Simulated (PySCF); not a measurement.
Gas-phase reaction: TiCl3OH + H2O2 ⇌ TiCl2(OH)2 + HOCl

Computed with PySCF (xtb for GFN2) and rigid-rotor harmonic-oscillator thermochemistry at 1 bar. S°(298 K) at PBE0/def2-TZVP differs from the NASA 1993 table for H2O2 (-8 J/mol/K); whether the harmonic model or the table's entry is off was not settled. † marks an energy on the PBE0/def2-TZVP geometry and frequencies; other levels use their own. MP2 and CCSD(T) freeze the core. All species are closed-shell singlets. B3LYP is the form with VWN-RPA correlation. No R ln 2 is added for the mirror-image form of H2O2. TiCl3OH, TiCl2(OH)2: computed as isolated molecules; such fragments, hydroxides, amides, oligomers or adducts are transient or little studied in the gas. MP2 isn't extrapolated to the basis-set limit; its ΔH°(298 K) is -63.0 kJ in def2-SVP and -72.5 kJ in def2-TZVPP. CCSD(T) isn't extrapolated to the basis-set limit. The harmonic model lacks anharmonicity and excited electronic states, which grow with temperature; levels with a mode under 35 cm⁻¹ are left out. Internal rotation in H2O2 is treated as a harmonic vibration of one conformer, which makes the entropy rough. Soft modes under 120 cm⁻¹ make the harmonic entropy rough for TiCl3OH, TiCl2(OH)2. Warning, large T1 diagnostic: TiCl2(OH)2, TiCl3OH (CCSD(T)/def2-SVP†). Warning, point group unlike the PBE0 one: H2O2, TiCl2(OH)2, TiCl3OH (GFN2-xTB).

ΔH° and ΔS° at 298 K: B3LYP/def2-TZVP† -75 kJ, 5 J/K; CCSD(T)/def2-SVP† -60 kJ, 5 J/K; GFN2-xTB -45 kJ, 10 J/K; M06-2X/def2-TZVP† -81 kJ, 5 J/K; MP2/def2-SVP† -63 kJ, 5 J/K; PBE/def2-SVP -57 kJ, 9 J/K.

Q: With the heat capacities included, give log10 K (1 bar) at 1200, 1600, 1800, 2000, 2500 K from B3LYP/def2-TZVP†, CCSD(T)/def2-SVP†, GFN2-xTB, M06-2X/def2-TZVP†, MP2/def2-SVP†, PBE/def2-SVP.

A: 
| T (K) | B3LYP/def2-TZVP† | CCSD(T)/def2-SVP† | GFN2-xTB | M06-2X/def2-TZVP† | MP2/def2-SVP† | PBE/def2-SVP |
|---|---|---|---|---|---|---|
| 1200 | 3.7 | 3.0 | 2.6 | 4.0 | 3.2 | 3.1 |
| 1600 | 2.9 | 2.4 | 2.2 | 3.1 | 2.5 | 2.5 |
| 1800 | 2.7 | 2.2 | 2.0 | 2.9 | 2.3 | 2.3 |
| 2000 | 2.5 | 2.1 | 1.9 | 2.6 | 2.1 | 2.1 |
| 2500 | 2.1 | 1.8 | 1.7 | 2.2 | 1.8 | 1.9 |
